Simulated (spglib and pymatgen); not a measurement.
# Tl2Cu2S3: one structure

```xyz
28
Lattice="12.7155 0.0000 0.0000 0.0000 4.0137 0.0000 0.0000 0.0000 12.5407" Properties=species:S:1:pos:R:3 pbc="T T T"
Tl    10.5532     1.0034    11.6039
Tl     2.1623     3.0103     0.9368
Tl     8.5200     3.0103     5.3336
Tl     4.1955     1.0034     7.2071
Tl    11.9065     1.0034     3.1487
Tl     0.8090     3.0103     9.3920
Tl     7.1667     3.0103     9.4191
Tl     5.5488     1.0034     3.1216
Cu    10.0918     1.0034     8.2448
Cu     2.6237     3.0103     4.2959
Cu     8.9814     3.0103     1.9744
Cu     3.7340     1.0034    10.5663
Cu     7.3726     1.0034     0.3214
Cu     5.3429     3.0103    12.2193
Cu    11.7006     3.0103     6.5918
Cu     1.0148     1.0034     5.9489
S     11.0916     1.0034     5.6175
S      1.6239     3.0103     6.9232
S      7.9816     3.0103    11.8878
S      4.7338     1.0034     0.6529
S      7.8498     1.0034     7.8652
S      4.8657     3.0103     4.6756
S     11.2234     3.0103     1.5948
S      1.4920     1.0034    10.9459
S      8.1281     1.0034     2.5819
S      4.5874     3.0103     9.9588
S     10.9451     3.0103     8.8522
S      1.7704     1.0034     3.6885
```

Question: What is the symmetry of this crystal? Give space group, standard cell and sites.

Answer: Orthorhombic, point group mmm, Pearson symbol oP28; the primitive cell holds 28 atoms. Sites, in one of the equivalent choices of origin:

Space group Pnma (No. 62); a = 12.715 Å, b = 4.014 Å, c = 12.541 Å, α = 90.00°, β = 90.00°, γ = 90.00°

```csv
atom,site,symmetry,x,y,z
Tl,4c,.m.,0.1701,0.7500,0.0747
Tl,4c,.m.,0.4364,0.2500,0.2489
Cu,4c,.m.,0.2063,0.7500,0.3426
Cu,4c,.m.,0.0798,0.2500,0.4744
S,4c,.m.,0.3723,0.2500,0.0521
S,4c,.m.,0.1173,0.2500,0.8728
S,4c,.m.,0.1392,0.2500,0.2941
```

Coordinates from mp-1192902 of the Materials Project (computed, not measured). Analysis: spglib and pymatgen, 0.01 Å.
